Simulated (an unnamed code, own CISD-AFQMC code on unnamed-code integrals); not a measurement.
H2OSi, SMILES `O=[SiH2]` (charge 0, multiplicity 1).

Cartesian coordinates (Å):
SMILES: [SiH2]=O
```xyz
4

O      1.4020    -0.5086    -0.4105
Si     0.0333    -0.0121     0.0111
H     -1.2255    -0.7756    -0.1867
H     -0.2097     1.2963     0.6713
```
Charge 0, spin multiplicity 1.

Frozen-core energies in cc-pVDZ from the unnamed code at a geometry from PBE0-D3(BJ)/def2-TZVP; the HF reference has <S^2> = 0.00 and the T1 diagnostic is 0.025.

```tsv
level	energy (Ha)
HF	-364.92591
MP2	-365.21619
CCSD	-365.23041
```

Question: Estimate the energies of CCSD(T), CCSDT, CCSDT(Q), phaseless AFQMC, CISD trial (own CISD-AFQMC code on the unnamed code integrals; ±0.40 mHa) and CCSDTQ, and give each level's difference from CCSDTQ.

Answer: 
```
level                                                                             energy (Ha)  difference from CCSDTQ (mHa)
--------------------------------------------------------------------------------  -----------  ----------------------------
MP2                                                                                -365.21619                         25.77
CCSD                                                                               -365.23041                         11.56
CCSD(T)                                                                            -365.24014                          1.83
CCSDT                                                                              -365.24091                          1.05
CCSDT(Q)                                                                           -365.24222                         -0.26
phaseless AFQMC, CISD trial (own CISD-AFQMC code on the unnamed code integrals; ±0.40 mHa)   -365.24225                         -0.28
CCSDTQ                                                                             -365.24196                          0.00
```
